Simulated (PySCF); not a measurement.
Gas-phase reaction: CF3 + 3 CH4 → 3 F + 2 C2H6

Computed with PySCF (xtb for GFN2) and rigid-rotor harmonic-oscillator thermochemistry at 1 bar. The comparison is the NASA 1993 polynomial table, which mixes measured and estimated data. † marks an energy on the PBE0/def2-TZVP geometry and frequencies; other levels use their own. MP2 freezes the core. Open shells (unrestricted): CF3 (multiplicity 2), F (multiplicity 2, electronic degeneracy 6); the rest are closed-shell singlets. GFN2 has no spin-polarisation term. Spin-orbit splitting is ignored; it lowers the true energy and changes the entropy of F. MP2 isn't extrapolated to the basis-set limit; its ΔH°(298 K) is 759.6 kJ in def2-SVP and 798.0 kJ in def2-TZVPP. The harmonic model lacks anharmonicity and excited electronic states, which grow with temperature; levels with a mode under 35 cm⁻¹ are left out. Internal rotation in C2H6 is treated as a harmonic vibration of one conformer, which makes the entropy rough. The table's entry may be an old estimate for CF3 (not checked at source).

| level | ΔH°(298 K), kJ | minus table | ΔG°(1400 K), kJ |
|---|---|---|---|
| table | 764.5 | - | 591.8 |
| BLYP/def2-TZVP† | 815.9 | 51.4 | 640.8 |
| GFN2-xTB | 650.4 | -114.1 | 481.6 |
| MP2/def2-SVP† | 759.6 | -4.9 | 584.5 |
| MP2/def2-TZVPP† | 798.0 | 33.5 | 622.9 |
| PBE0/def2-SVP† | 775.4 | 10.9 | 600.3 |
| LDA/def2-TZVP† | 1011.2 | 246.7 | 836.0 |
| ωB97M-V/def2-TZVP† | 764.6 | 0.1 | 589.4 |
| ωB97X-V/def2-TZVP† | 766.0 | 1.5 | 590.9 |
